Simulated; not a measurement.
DFT, LDA, plane waves, the program's default PAW files: Y2AlSi2, long cell, atoms displaced (from the phase in space group 71, mp-10527) (Al5Si10Y10), 25 atoms. Basis and mesh were picked for this test and aren't claimed converged.

```
Item                                                               Value
------------------------------  ----------------------------------------
cell                            5.60, 5.60, 28.02 Å; 137.2, 119.3, 77.1°
distance to the nearest atom                              2.31 to 2.97 Å
task                                                        single point
k mesh                                                             4×4×1
hamiltonian.xc                                                       lda
kind of files                                                        paw
scf.occupations.method                                       fermi_dirac
scf.occupations.width                                            0.05 eV
scf.initial_density.chi_scale                                        0.1
output.forces                                                       true
binding of workers (--pin)                                           off
k-point pools (--kpoint-pools)                                         1
memory maximum (--max-ram)                                          8GiB
accuracy                                                medium (default)
basis.precision                                           auto (default)
basis.xc_grid                                                1 (default)
scf.eigensolver.kind                                      auto (default)
scf.convergence.dr2_threshold                      5.07592e-07 (default)
scf.lower_state_search                                   light (default)
k-points after symmetry                                               10
bands at the start                                                   108
electrons                                                            165
plane waves at Γ                                                    9959
cutoff (eV)                                                          420
FFT grid                                                       40×40×192
symmetry operations                                                    1
```

Settings of this run: scf.mixing.algorithm = anderson, scf.mixing.preconditioner = auto, scf.mixing.ndim = 1, scf.algorithm = auto; 4 threads.

```
iteration  dr2 (eV)    Hψ
---------  --------  ----
1            2.90e0  4538
2            1.21e0  1251
3           4.96e-1   964
4           2.04e-1   952
5           8.45e-2   946
6           3.53e-2   946
7           1.49e-2   946
8           6.35e-3   946
9           2.72e-3   946
10          1.18e-3   946
11          5.10e-4   946
12          2.23e-4   946
13          9.79e-5  1080
14          4.31e-5   946
15          1.91e-5   946
16          8.53e-6   946
17          3.82e-6   946
18          1.72e-6   946
19          7.80e-7   946
20          3.51e-7  2375
```

It converged after 20 SCF iterations.

Question: Which change of one setting makes this cycle converge in far fewer steps?

Answer: One answer among several that fit: scf.mixing.ndim = not set (8 SCF iterations) or scf.mixing.ndim = 4 (8 SCF iterations) or scf.mixing.ndim = 16 (8 SCF iterations), all else kept. With more settings changed, the fewest of all runs of this system: scf.mixing.algorithm = broyden, scf.mixing.beta = 1, scf.mixing.ndim = not set (6). In that run the program took: scf.eigensolver.kind band_cg, --slots 4. The first change moves the result by: energy under 0.001 meV/atom, forces (largest component) 0.072 meV/Å. Counts are of single runs.

Keys are those of the program.
